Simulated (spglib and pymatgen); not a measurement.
Film: Ho2InGe2, P4/mbm (No. 127), a = b = 7.3694 Å, c = 4.1297 Å, α = β = γ = 90.00°.

Substrate: GaN, P6₃mc (No. 186), a = b = 3.1889 Å, c = 5.1924 Å, α = β = 90.00°, γ = 120.00°; face (110).

Question: How well do low-index faces of Ho2InGe2 match GaN (110)? Give a small common cell within about 3 % in length and 1 % in angle.

Answer: This is not unique; one that fits is lattice matching after Zur and McGill, cells up to 250 Å², about 3 % in length and 1 % in angle, strain as put on the film; geometry alone, chemistry at the interface ignored.

```
film face  film meshes  substrate meshes  area (Å²)  side 1 (Å)  side 2 (Å)  angle (°)  strain 1 (%)  strain 2 (%)
---------  -----------  ----------------  ---------  ----------  ----------  ---------  ------------  ------------
(001)             none                 –          –           –           –          –             –             –
(100)             none                 –          –           –           –          –             –             –
(110)                4                 6      172.1       10.38       16.57       90.0          -0.4          +0.3
(101)             none                 –          –           –           –          –             –             –
```

GaN: Structure: Materials Project mp-804, relaxed with DFT.

Structure: Materials Project mp-12434, relaxed with DFT. By spglib and pymatgen, symprec 0.01 Å.
